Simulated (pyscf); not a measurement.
PySCF, gas phase, ωB97X-D3(BJ)/def2-SVP geometries. MP2 and CC: frozen core, UHF for open shells. ΔMP2 is the change of the MP2 total energy from the triple- to the quadruple-zeta basis.

SMILES: I[SiH2]I
```xyz
5

I      0.3384     1.5634    -0.9366
Si     0.7485    -0.5685     0.1290
I      0.7283    -0.3369     2.5362
H     -0.3262    -1.5094    -0.2649
H      2.0836    -1.0569    -0.2885
```

What are the homolytic bond dissociation enthalpies (298 K) of I–SiH₂–I at CCSD(T)/def2-TZVPP + ΔMP2(QZVPP), weakest first?

I–Si to I• + •H₂Si–I: 3.44 eV; H–Si to I–SiH•–I + H•: 3.79 eV. Ring and multiple bonds, and those that leave no two simple radicals, are not listed. The CCSD(T) − MP2 part came from the unnamed code, without density fitting, on the same reference. The frozen core leaves the outer d or s,p core shells of the metals and heavy elements correlated in the MP2 and CC values, and def2-TZVPP describes them poorly, which can shift differences by a few kcal/mol. Left out: the spin-orbit lowering of I, which is large for Br, Se, Te and I. Elements past Kr carry the def2 core potentials, without spin-orbit coupling.
